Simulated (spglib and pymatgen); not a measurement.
```
CELL_PARAMETERS angstrom
     -2.16400     2.16400     5.34424
      2.16400    -2.16400     5.34424
      2.16400     2.16400    -5.34424
ATOMIC_POSITIONS crystal
  Gd 0.00000 0.00000 0.00000
  Ni 0.25000 0.75000 0.50000
  Ni 0.75000 0.25000 0.50000
  Sb 0.36593 0.36593 0.00000
  Sb 0.63407 0.63407 0.00000
```

Q: Give it as an XYZ file.

A: 
```xyz
5
Lattice="-2.1640 2.1640 5.3442 2.1640 -2.1640 5.3442 2.1640 2.1640 -5.3442" Properties=species:S:1:pos:R:3 pbc="T T T"
Gd     0.0000     0.0000     0.0000
Ni     2.1640     0.0000     2.6721
Ni     0.0000     2.1640     2.6721
Sb     0.0000     0.0000     3.9112
Sb     0.0000     0.0000     6.7772
```

The structure is the DFT-relaxed one (GGA, GGA+U or r2SCAN) of Materials Project entry mp-569296. (spglib and pymatgen; tolerance 0.01 Å.)
